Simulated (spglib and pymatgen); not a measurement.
```
TiCdO3
1.0
    5.42899     0.00000     0.00000
    0.00000     5.31246     0.00000
    0.00000     0.00000     7.64692
Ti Cd O
4 4 12
Direct
  0.00109   0.49887   0.50376
  0.99891   0.50113   0.00376
  0.49891   0.99887   0.00376
  0.50109   0.00113   0.50376
  0.46057   0.50887   0.75273
  0.53943   0.49113   0.25273
  0.03943   0.00887   0.25273
  0.96057   0.99113   0.75273
  0.21229   0.79568   0.94804
  0.78771   0.20432   0.44804
  0.28771   0.29568   0.44804
  0.71229   0.70432   0.94804
  0.19576   0.80138   0.54403
  0.80424   0.19862   0.04403
  0.30424   0.30138   0.04403
  0.69576   0.69862   0.54403
  0.47134   0.90858   0.24653
  0.52866   0.09142   0.74653
  0.02866   0.40858   0.74653
  0.97134   0.59142   0.24653
```

Task: Compute the reciprocal basis b1, b2, b3 (a_i·b_j = 2π δ_ij).

Result: rows in 1/Å:
```
1.1573  0.0000  0.0000
0.0000  1.1827  0.0000
0.0000  0.0000  0.8217
```

Zone volume 1.125 Å⁻³.

Task: Reduce the Γ-centred 8×8×6 Monkhorst–Pack mesh by symmetry and time reversal: how many points are left?

Result: 100 of 384.

The structure is the DFT-relaxed one (GGA, GGA+U or r2SCAN) of Materials Project entry mp-5052. Analysis: spglib and pymatgen, 0.01 Å.
